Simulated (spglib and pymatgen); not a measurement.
Simulated powder pattern, Cu Kα1, λ = 1.54056 Å (kinematic, ideal powder, no thermal factors, no anomalous dispersion; the 14 strongest lines at most, above 1 %, up to 2θ = 90°):

| 2θ (°) | I/Imax (%) |
|---|---|
| 8.54 | 23 |
| 25.44 | 50 |
| 30.84 | 100 |
| 31.13 | 90 |
| 35.75 | 17 |
| 37.62 | 64 |
| 44.61 | 43 |
| 52.05 | 14 |
| 55.21 | 37 |
| 59.73 | 32 |
| 62.83 | 24 |
| 64.92 | 13 |
| 71.79 | 19 |
| 73.75 | 15 |

**Question.** To which candidate does the pattern belong?
(A) Sr2Cu(PO4)2, C2/m (No. 12), a = 11.6515 Å, b = 5.1329 Å, c = 6.6795 Å, α = γ = 90.00°, β = 106.38°
(B) Sr2Cu(IO)2, I4/mmm (No. 139), a = b = 4.0592 Å, c = 20.6842 Å, α = β = γ = 90.00°
(C) SrBiIO2, Cmcm (No. 63), a = 5.9501 Å, b = 13.8672 Å, c = 5.8233 Å, α = β = γ = 90.00°
(D) Sr2Cu(BrO)2, I4/mmm (No. 139), a = b = 3.9940 Å, c = 18.9322 Å, α = β = γ = 90.00°

**Answer.** B, Sr2Cu(IO)2, I4/mmm (No. 139), a = b = 4.0592 Å, c = 20.6842 Å, α = β = γ = 90.00°

Other candidates: Sr2Cu(BrO)2, DFT-relaxed, Materials Project mp-546898; Sr2Cu(PO4)2, DFT-relaxed, Materials Project mp-10950; SrBiIO2, DFT-relaxed, Materials Project mp-552547.

The structure is the DFT-relaxed one (GGA, GGA+U or r2SCAN) of Materials Project entry mp-549487. (spglib and pymatgen; tolerance 0.01 Å.)
